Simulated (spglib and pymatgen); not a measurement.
Simulated powder pattern, Cu Kα, λ = 1.54184 Å (kinematic, ideal powder, no thermal factors, no anomalous dispersion; the 14 strongest lines at most, above 1 %, up to 2θ = 90°):

```csv
2θ (°),I/Imax (%)
22.46,20
31.97,100
39.42,25
45.84,34
51.62,10
56.98,38
66.84,20
71.49,5.6
76.02,16
80.46,8.4
84.84,6.7
89.19,2.9
```

Which structure gives this pattern?
A) Ti3(BiO3)4, I4/mmm (No. 139), a = b = 3.8381 Å, c = 33.2418 Å, α = β = γ = 90.00°
B) CaTiO3, Cmcm (No. 63), a = 7.6126 Å, b = 7.6928 Å, c = 7.6851 Å, α = β = γ = 90.00°
C) La4Ti3O12, R-3, hexagonal axes (No. 148), a = b = 5.6022 Å, c = 26.3702 Å, α = β = 90.00°, γ = 120.00°
D) LaTiO3, Pm-3m (No. 221), a = b = c = 3.9589 Å, α = β = γ = 90.00°

D, LaTiO3, Pm-3m (No. 221), a = b = c = 3.9589 Å, α = β = γ = 90.00°

Other candidates: CaTiO3, DFT-relaxed, Materials Project mp-1205364; La4Ti3O12, DFT-relaxed, Materials Project mp-3249; Ti3(BiO3)4, DFT-relaxed, Materials Project mp-23335.

Structure: Materials Project mp-8020, relaxed with DFT. (spglib and pymatgen; tolerance 0.01 Å.)
